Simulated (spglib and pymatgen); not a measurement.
## BaMnP₂O₇ in P-1

Space group P-1 (No. 2); a = 5.442 Å, b = 7.235 Å, c = 7.589 Å, α = 102.32°, β = 91.13°, γ = 93.74°

| atom | site | symmetry | x | y | z |
|---|---|---|---|---|---|
| Ba | 2i | 1 | 0.7862 | 0.2272 | 0.0669 |
| Mn | 2i | 1 | 0.2013 | 0.6241 | 0.3985 |
| P | 2i | 1 | 0.2932 | 0.2678 | 0.7913 |
| P | 2i | 1 | 0.2873 | 0.1787 | 0.4014 |
| O | 2i | 1 | 0.5474 | 0.2667 | 0.3919 |
| O | 2i | 1 | 0.2197 | 0.0008 | 0.2663 |
| O | 2i | 1 | 0.1001 | 0.3317 | 0.4032 |
| O | 2i | 1 | 0.2697 | 0.1257 | 0.5968 |
| O | 2i | 1 | 0.0712 | 0.3882 | 0.8036 |
| O | 2i | 1 | 0.4665 | 0.6107 | 0.2004 |
| O | 2i | 1 | 0.2875 | 0.1487 | 0.9315 |

Expand the sites to the full conventional cell.

22 atoms, in fractional coordinates:

| atom | x | y | z |
|---|---|---|---|
| Ba | 0.2138 | 0.7728 | 0.9331 |
| Ba | 0.7862 | 0.2272 | 0.0669 |
| Mn | 0.2013 | 0.6241 | 0.3985 |
| Mn | 0.7987 | 0.3759 | 0.6015 |
| P | 0.2932 | 0.2678 | 0.7913 |
| P | 0.7068 | 0.7322 | 0.2087 |
| P | 0.2873 | 0.1787 | 0.4014 |
| P | 0.7127 | 0.8213 | 0.5986 |
| O | 0.4526 | 0.7333 | 0.6081 |
| O | 0.5474 | 0.2667 | 0.3919 |
| O | 0.2197 | 0.0008 | 0.2663 |
| O | 0.7803 | 0.9992 | 0.7337 |
| O | 0.1001 | 0.3317 | 0.4032 |
| O | 0.8999 | 0.6683 | 0.5968 |
| O | 0.2697 | 0.1257 | 0.5968 |
| O | 0.7303 | 0.8743 | 0.4032 |
| O | 0.0712 | 0.3882 | 0.8036 |
| O | 0.9288 | 0.6118 | 0.1964 |
| O | 0.4665 | 0.6107 | 0.2004 |
| O | 0.5335 | 0.3893 | 0.7996 |
| O | 0.2875 | 0.1487 | 0.9315 |
| O | 0.7125 | 0.8513 | 0.0685 |

Coordinates from mp-19194 of the Materials Project (computed, not measured). Analysis: spglib and pymatgen, 0.01 Å.
